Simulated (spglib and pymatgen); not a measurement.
```
Zr2V3Ru
1.0
    5.28313     0.00000     0.00000
   -2.64157     4.57532     0.00000
    0.00000     0.00000     8.18851
Zr V Ru
4 6 2
Direct
  0.66667   0.33333   0.94020
  0.33333   0.66667   0.05980
  0.33333   0.66667   0.44020
  0.66667   0.33333   0.55980
  0.16884   0.33767   0.75000
  0.83116   0.66233   0.25000
  0.83116   0.16884   0.25000
  0.16884   0.83116   0.75000
  0.66233   0.83116   0.75000
  0.33767   0.16884   0.25000
  0.00000   0.00000   0.00000
  0.00000   0.00000   0.50000
```

Question: Compute the reciprocal basis b1, b2, b3 (a_i·b_j = 2π δ_ij).

Answer: rows in 1/Å:
```
1.1893  0.6866  0.0000
0.0000  1.3733  0.0000
0.0000  0.0000  0.7673
```

Zone volume 1.253 Å⁻³.

Question: Reduce the Γ-centred 10×10×6 Monkhorst–Pack mesh by symmetry and time reversal: how many points are left?

Answer: 56 of 600.

Structure: Materials Project mp-1102307, relaxed with DFT. (spglib and pymatgen; tolerance 0.01 Å.)
